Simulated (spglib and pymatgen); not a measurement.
# Cr$_{3}$(PO$_{4}$)$_{2}$: a form to analyse

Consider the following.

```cif
data_Cr6O16P4
_chemical_formula_sum 'Cr6 P4 O16'
_space_group_name_H-M_alt 'P 1'
_space_group_IT_number 1
_cell_length_a 4.72629
_cell_length_b 10.62230
_cell_length_c 7.91223
_cell_angle_alpha 90.000
_cell_angle_beta 125.102
_cell_angle_gamma 90.000
loop_
_space_group_symop_operation_xyz
  'x, y, z'
loop_
_atom_site_label
_atom_site_type_symbol
_atom_site_fract_x
_atom_site_fract_y
_atom_site_fract_z
_atom_site_occupancy
Cr1 Cr 0.81897 0.36487 0.92489 1
Cr2 Cr 0.18103 0.63513 0.07511 1
Cr3 Cr 0.18103 0.86487 0.57511 1
Cr4 Cr 0.81897 0.13513 0.42489 1
Cr5 Cr 0.00000 0.00000 0.00000 1
Cr6 Cr 0.00000 0.50000 0.50000 1
P1 P 0.37034 0.17860 0.92227 1
P2 P 0.62966 0.82140 0.07773 1
P3 P 0.62966 0.67860 0.57773 1
P4 P 0.37034 0.32140 0.42227 1
O1 O 0.71211 0.16680 0.93801 1
O2 O 0.28789 0.83320 0.06199 1
O3 O 0.28789 0.66680 0.56199 1
O4 O 0.71211 0.33320 0.43801 1
O5 O 0.42905 0.11110 0.11692 1
O6 O 0.57095 0.88890 0.88308 1
O7 O 0.57095 0.61110 0.38308 1
O8 O 0.42905 0.38890 0.61692 1
O9 O 0.07581 0.10400 0.73301 1
O10 O 0.92419 0.89600 0.26699 1
O11 O 0.92419 0.60400 0.76699 1
O12 O 0.07581 0.39600 0.23301 1
O13 O 0.28498 0.31937 0.92190 1
O14 O 0.71502 0.68063 0.07810 1
O15 O 0.71502 0.81937 0.57810 1
O16 O 0.28498 0.18063 0.42190 1
```

Task: Find the space group, the conventional cell and the occupied Wyckoff positions.

Result: Monoclinic, point group 2/m, Pearson symbol mP26; the primitive cell holds 26 atoms. Sites, in one of the equivalent choices of origin:

Space group P2₁/c (No. 14); a = 4.7263 Å, b = 10.6223 Å, c = 7.9122 Å, α = 90.00°, β = 125.10°, γ = 90.00°

```json
[
 {"atom": "Cr", "site": "4e", "symmetry": "1", "x": "0.1810", "y": "0.6351", "z": "0.0751"},
 {"atom": "Cr", "site": "2a", "symmetry": "-1", "x": "0.0000", "y": "0.0000", "z": "0.0000"},
 {"atom": "P", "site": "4e", "symmetry": "1", "x": "0.3703", "y": "0.3214", "z": "0.4223"},
 {"atom": "O", "site": "4e", "symmetry": "1", "x": "0.2879", "y": "0.8332", "z": "0.0620"},
 {"atom": "O", "site": "4e", "symmetry": "1", "x": "0.4291", "y": "0.1111", "z": "0.1169"},
 {"atom": "O", "site": "4e", "symmetry": "1", "x": "0.0758", "y": "0.3960", "z": "0.2330"},
 {"atom": "O", "site": "4e", "symmetry": "1", "x": "0.2850", "y": "0.1806", "z": "0.4219"}
]
```

The structure is the DFT-relaxed one (GGA, GGA+U or r2SCAN) of Materials Project entry mp-1236914. By spglib and pymatgen, symprec 0.01 Å.
